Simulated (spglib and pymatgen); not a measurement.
Space group Pbcm (No. 57); a = 5.7179 Å, b = 11.1331 Å, c = 5.4925 Å, α = β = γ = 90.00°

```tsv
atom	site	symmetry	x	y	z
Lu	4d	..m	0.3955	0.1693	0.2500
Lu	4d	..m	0.1587	0.4826	0.2500
Al	4c	2..	0.0706	0.7500	0.0000
Al	4d	..m	0.6566	0.4036	0.2500
```

Question: List all atoms of the conventional cell.

Answer: 16 atoms, in fractional coordinates:

```json
[
 {"atom": "Lu", "x": "0.3955", "y": "0.1693", "z": "0.2500"},
 {"atom": "Lu", "x": "0.3955", "y": "0.3307", "z": "0.7500"},
 {"atom": "Lu", "x": "0.6045", "y": "0.6693", "z": "0.2500"},
 {"atom": "Lu", "x": "0.6045", "y": "0.8307", "z": "0.7500"},
 {"atom": "Lu", "x": "0.1587", "y": "0.0174", "z": "0.7500"},
 {"atom": "Lu", "x": "0.1587", "y": "0.4826", "z": "0.2500"},
 {"atom": "Lu", "x": "0.8413", "y": "0.5174", "z": "0.7500"},
 {"atom": "Lu", "x": "0.8413", "y": "0.9826", "z": "0.2500"},
 {"atom": "Al", "x": "0.0706", "y": "0.7500", "z": "0.0000"},
 {"atom": "Al", "x": "0.0706", "y": "0.7500", "z": "0.5000"},
 {"atom": "Al", "x": "0.9294", "y": "0.2500", "z": "0.0000"},
 {"atom": "Al", "x": "0.9294", "y": "0.2500", "z": "0.5000"},
 {"atom": "Al", "x": "0.3434", "y": "0.5964", "z": "0.7500"},
 {"atom": "Al", "x": "0.3434", "y": "0.9036", "z": "0.2500"},
 {"atom": "Al", "x": "0.6566", "y": "0.0964", "z": "0.7500"},
 {"atom": "Al", "x": "0.6566", "y": "0.4036", "z": "0.2500"}
]
```

Structure: Materials Project mp-16507, relaxed with DFT. Analysis: spglib and pymatgen, 0.01 Å.
